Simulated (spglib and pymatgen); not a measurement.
Ca(Cu2P)2 in P4₂/mnm

Space group P4₂/mnm (No. 136); a = b = 7.249 Å, c = 3.777 Å, α = β = γ = 90.00°

```csv
atom,site,symmetry,x,y,z
Ca,2a,m.mm,0.0000,0.0000,0.0000
Cu,8i,m..,0.1642,0.5836,0.0000
P,4f,m.2m,0.2807,0.2807,0.0000
```

Question: Decompose the zone-centre vibrations into irreducible representations and say which are IR or Raman active.

Answer: Point group 4/mmm, 14 atoms in the primitive cell, 42 modes. Γ = 3A1g + 3A2g + 3B1g + 3B2g + 3Eg + A1u + 3A2u + 3B1u + B2u + 8Eu. Acoustic: A2u + Eu. IR active: 2A2u + 7Eu. Raman active: 3A1g + 3B1g + 3B2g + 3Eg. Silent: 3A2g + A1u + 3B1u + B2u. (Labels as in phonopy's character tables, standard setting.)

Question: State what symmetry allows for the dielectric, piezoelectric and elastic tensors.

Answer: 
```
Quantity                                                                               Result
------------------------  -------------------------------------------------------------------
Point group                                                                             4/mmm
Centre of inversion                                                                       yes
Chiral (Sohncke) group                                                                     no
Spontaneous polarisation                                                            forbidden
Dielectric tensor                                       2 independent; non-zero ε11, ε22, ε33
Piezoelectric tensor                                                                 all zero
Elastic tensor            6 independent; non-zero C11, C12, C13, C22, C23, C33, C44, C55, C66
```

(Cartesian frame: a along x, b in the xy plane; Voigt indices.)

Coordinates from mp-22295 of the Materials Project (computed, not measured). Analysis: spglib and pymatgen, 0.01 Å.
